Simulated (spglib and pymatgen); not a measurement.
Space group P4/m (No. 83); a = b = 5.508 Å, c = 8.097 Å, α = β = γ = 90.00°

```json
[
 {"atom": "Mn", "site": "4k", "symmetry": "m..", "x": "0.3098", "y": "0.1925", "z": "0.5000"},
 {"atom": "Mn", "site": "4j", "symmetry": "m..", "x": "0.2720", "y": "0.2433", "z": "0.0000"},
 {"atom": "Mn", "site": "2h", "symmetry": "4..", "x": "0.5000", "y": "0.5000", "z": "0.2433"},
 {"atom": "Mn", "site": "2g", "symmetry": "4..", "x": "0.0000", "y": "0.0000", "z": "0.2476"},
 {"atom": "Ge", "site": "4i", "symmetry": "2..", "x": "0.0000", "y": "0.5000", "z": "0.2320"},
 {"atom": "N", "site": "1b", "symmetry": "4/m..", "x": "0.0000", "y": "0.0000", "z": "0.5000"},
 {"atom": "N", "site": "1a", "symmetry": "4/m..", "x": "0.0000", "y": "0.0000", "z": "0.0000"},
 {"atom": "N", "site": "1d", "symmetry": "4/m..", "x": "0.5000", "y": "0.5000", "z": "0.5000"}
]
```

Problem. Can this crystal be polar, piezoelectric or chiral, and how many independent tensor components has it?

Solution. 
* **Point group**: 4/m
* **Centre of inversion**: yes
* **Chiral (Sohncke) group**: no
* **Spontaneous polarisation**: forbidden
* **Dielectric tensor**: 2 independent; non-zero ε11, ε22, ε33
* **Piezoelectric tensor**: all zero
* **Elastic tensor**: 7 independent; non-zero C11, C12, C13, C16, C22, C23, C26, C33, C44, C55, C66

(Cartesian frame: a along x, b in the xy plane; Voigt indices.)

Coordinates from mp-1222504 of the Materials Project (computed, not measured). Analysis: spglib and pymatgen, 0.01 Å.
